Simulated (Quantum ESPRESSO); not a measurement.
# BaHfO3(001), BaO on both faces: a series in the number of cells, part 2 of 16

Aim: how the results for BaHfO3(001), BaO on both faces change with the number of cells.

Quantum ESPRESSO 7.5; plane-wave DFT, PBE, GBRV ultrasoft pseudopotentials.

So far. Step 2 (Relaxing cell and ions of the reference):  The last row is no step: it is a fresh SCF in the final cell with a new plane-wave basis, -0 meV from the row before. The relaxed cell has a = 4.204 Å (conventional setting).

### 3. Ground state of the reference

A bulk run at that cell gives the reference energy and levels.

Input file ref.bulk.in:

```
&control
  prefix = 'ref.bulk'
  outdir = './out'
  pseudo_dir = './pseudo'
  calculation = 'scf'
  tprnfor = .true.
/
&system
  ibrav = 0
  nat = 5
  ntyp = 3
  ecutwfc = 40
  ecutrho = 200
  occupations = 'smearing'
  smearing = 'fd'
  degauss = 0.002
  nbnd = 24
/
&electrons
  conv_thr = 1e-09
  mixing_beta = 0.4
  electron_maxstep = 120
/
ATOMIC_SPECIES
  Ba  137.3270  ba_pbe_v1.uspp.F.UPF
  O   15.9990  o_pbe_v1.2.uspp.F.UPF
  Hf  178.4900  hf_pbe_v1.uspp.F.UPF
CELL_PARAMETERS angstrom
  4.20402568300000 0.00000000000000 0.00000000000000
  0.00000000000000 4.20402568300000 0.00000000000000
  0.00000000000000 0.00000000000000 4.20402568300000
ATOMIC_POSITIONS crystal
  Ba  0.000000000000 0.000000000000 0.000000000000
  O   0.500000000000 0.500000000000 0.000000000000
  Hf  0.500000000000 0.500000000000 0.500000000000
  O   0.500000000000 0.000000000000 0.500000000000
  O   0.000000000000 0.500000000000 0.500000000000
K_POINTS automatic
  5 5 5 0 0 0
```

The run is started by

```bash
OMP_NUM_THREADS=1 mpirun -n 8 pw.x -nk 8 -in ref.bulk.in > ref.bulk.out
```

Output:

```text
[banner, memory and clock lines left out]
Program PWSCF v.7.5 starts
[citation notice left out]

[...]
Message from routine setup:
[...]
bravais-lattice index     =            0
     lattice parameter (alat)  =       7.9445  a.u.
     unit-cell volume          =     501.4096 (a.u.)^3
     number of atoms/cell      =            5
     number of atomic types    =            3
     number of electrons       =        40.00
     number of Kohn-Sham states=           24
     kinetic-energy cutoff     =      40.0000  Ry
     charge density cutoff     =     200.0000  Ry
     scf convergence threshold =      1.0E-09
     mixing beta               =       0.4000
     number of iterations used =            8  plain     mixing
     Exchange-correlation= SLA  PW   PBE  PBE
                           (   1   4   3   4   0   0   0)

[...]
PseudoPot. # 1 for Ba read from file:
     ./pseudo/ba_pbe_v1.uspp.F.UPF
     Pseudo is Ultrasoft + core correction, Zval = 10.0
     Generated by new atomic code, or converted to UPF format
     Using radial grid of  907 points,  7 beta functions with:
                l(1) =   0
                l(2) =   0
                l(3) =   1
                l(4) =   1
                l(5) =   2
                l(6) =   2
                l(7) =   3
     Q(r) pseudized with  6 coefficients,  rinner =    1.700   1.700   1.700
                                                       1.700   1.700   1.700
                                                       1.700

     PseudoPot. # 2 for O  read from file:
     ./pseudo/o_pbe_v1.2.uspp.F.UPF
     Pseudo is Ultrasoft + core correction, Zval =  6.0
     Generated by new atomic code, or converted to UPF format
     Using radial grid of  737 points,  5 beta functions with:
                l(1) =   0
                l(2) =   0
                l(3) =   1
                l(4) =   1
                l(5) =   2
     Q(r) pseudized with  8 coefficients,  rinner =    0.900   0.900   0.900
                                                       0.900   0.900

     PseudoPot. # 3 for Hf read from file:
     ./pseudo/hf_pbe_v1.uspp.F.UPF
     Pseudo is Ultrasoft + core correction, Zval = 12.0
     Generated by new atomic code, or converted to UPF format
     Using radial grid of  921 points,  8 beta functions with:
                l(1) =   0
                l(2) =   0
                l(3) =   0
                l(4) =   1
                l(5) =   1
                l(6) =   2
                l(7) =   2
                l(8) =   3
     Q(r) pseudized with  6 coefficients,  rinner =    1.200   1.200   1.200
                                                       1.200   1.200   1.200
                                                       1.200

     atomic species   valence    mass     pseudopotential
     Ba               10.00   137.32700     Ba( 1.00)
     O                 6.00    15.99900     O ( 1.00)
     Hf               12.00   178.49000     Hf( 1.00)

     48 Sym. Ops., with inversion, found

[...]
number of k points=    10  Fermi-Dirac smearing, width (Ry)=  0.0020
[...]
Dense  grid:    23847 G-vectors     FFT dimensions: (  36,  36,  36)

     Smooth grid:    17071 G-vectors     FFT dimensions: (  32,  32,  32)

     Check: negative core charge=   -0.000020

     Initial potential from superposition of free atoms

     starting charge      37.9850, renormalised to      40.0000

     negative rho (up, down):  2.148E-01 0.000E+00
     Starting wfcs are   38 randomized atomic wfcs

     per-process dynamical memory:    35.8 Mb

     Self-consistent Calculation

     iteration #  1     ecut=    40.00 Ry     beta= 0.40
     Davidson diagonalization with overlap
     ethr =  1.00E-02,  avg # of iterations =  2.0

     negative rho (up, down):  2.072E-01 0.000E+00

     total energy              =    -326.72817710 Ry
     estimated scf accuracy    <       1.16004485 Ry

     iteration #  2     ecut=    40.00 Ry     beta= 0.40
[...]
negative rho (up, down):  2.049E-01 0.000E+00

[...]
total energy              =    -326.92602218 Ry
     estimated scf accuracy    <       0.16611814 Ry

     iteration #  3     ecut=    40.00 Ry     beta= 0.40
[...]
negative rho (up, down):  2.039E-01 0.000E+00

[...]
total energy              =    -326.93466585 Ry
     estimated scf accuracy    <       0.02699615 Ry

     iteration #  4     ecut=    40.00 Ry     beta= 0.40
[...]
negative rho (up, down):  2.044E-01 0.000E+00

[...]
total energy              =    -326.93795775 Ry
     estimated scf accuracy    <       0.00248743 Ry

     iteration #  5     ecut=    40.00 Ry     beta= 0.40
[...]
negative rho (up, down):  2.052E-01 0.000E+00

[...]
total energy              =    -326.93833000 Ry
     estimated scf accuracy    <       0.00065415 Ry

     iteration #  6     ecut=    40.00 Ry     beta= 0.40
[...]
negative rho (up, down):  2.051E-01 0.000E+00

[...]
total energy              =    -326.93849009 Ry
     estimated scf accuracy    <       0.00008619 Ry

[...]
iteration # 10     ecut=    40.00 Ry     beta= 0.40
[...]
negative rho (up, down):  2.050E-01 0.000E+00

[...]
total energy              =    -326.93850051 Ry
     estimated scf accuracy    <       0.00000007 Ry

     iteration # 11     ecut=    40.00 Ry     beta= 0.40
[...]
negative rho (up, down):  2.050E-01 0.000E+00

[...]
total energy              =    -326.93850053 Ry
     estimated scf accuracy    <          3.9E-09 Ry

     iteration # 12     ecut=    40.00 Ry     beta= 0.40
[...]
negative rho (up, down):  2.050E-01 0.000E+00

[...]
total energy              =    -326.93850053 Ry
     estimated scf accuracy    <       0.00000001 Ry

     iteration # 13     ecut=    40.00 Ry     beta= 0.40
[...]
negative rho (up, down):  2.050E-01 0.000E+00

[...]
End of self-consistent calculation

          k = 0.0000 0.0000 0.0000 (  2103 PWs)   bands (ev):

   -50.2640 -19.0072 -19.0072 -19.0072 -15.4230  -6.7734  -6.2482  -6.2482
    -0.5706  -0.5706  -0.5706   8.1008   8.1008   8.1008   8.8271   8.8271
     8.8271   9.5649   9.5649   9.5649  13.3949  13.3949  13.3949  14.5321

          k = 0.0000 0.0000 0.2000 (  2120 PWs)   bands (ev):

   -50.2638 -19.0486 -19.0059 -19.0059 -15.4005  -6.7600  -6.2401  -6.0749
    -0.5446  -0.5446  -0.5021   7.4301   8.0067   8.0067   8.5155   8.5155
     8.5792   8.7739   9.4268   9.4268  13.5348  14.2338  14.2338  15.0999

[...]
the Fermi energy is    11.1644 ev

!    total energy              =    -326.93850053 Ry
     estimated scf accuracy    <          2.8E-10 Ry
     smearing contrib. (-TS)   =       0.00000000 Ry
     internal energy E=F+TS    =    -326.93850053 Ry

     The total energy is F=E-TS. E is the sum of the following terms:
     one-electron contribution =     -54.70668258 Ry
     hartree contribution      =      50.86321390 Ry
     xc contribution           =    -125.70350822 Ry
     ewald contribution        =    -197.39152363 Ry

     convergence has been achieved in  13 iterations

     negative rho (up, down):  2.050E-01 0.000E+00

     Forces acting on atoms (cartesian axes, Ry/au):

     atom    1 type  1   force =     0.00000000    0.00000000    0.00000000
     atom    2 type  2   force =     0.00000000    0.00000000    0.00000000
     atom    3 type  3   force =     0.00000000    0.00000000    0.00000000
     atom    4 type  2   force =     0.00000000    0.00000000    0.00000000
     atom    5 type  2   force =     0.00000000    0.00000000    0.00000000

     Total force =     0.000000     Total SCF correction =     0.000000

[...]
```

The job ended after 3.9 s (8 MPI ranks of Arm Neoverse V2, shared host; peak memory 0.62 GiB).

Numbers from this step:

```
free energy                          : -4448.2249 eV
valence top, on the run's zero       : 9.678 eV
conduction bottom, on the run's zero : 13.39 eV
gap by band count                    : 3.717 eV
```

[end of part 2 of 16]

[Logs are printed without paths, hosts, clocks, repeated set-up lines and the standing remarks that a program may print on its own settings, such as how far it seeks lower states.]

[Hosts, paths, dates, database ids (printed as entryN), source tags and the programs' standing remarks are cut or masked in the printed files.]

[Maps of the electrostatic potential energy from the unnamed code leave out the sawtooth potential of an applied field or a dipole correction, so their vacuum need not be flat; planar profiles and work functions include it.]
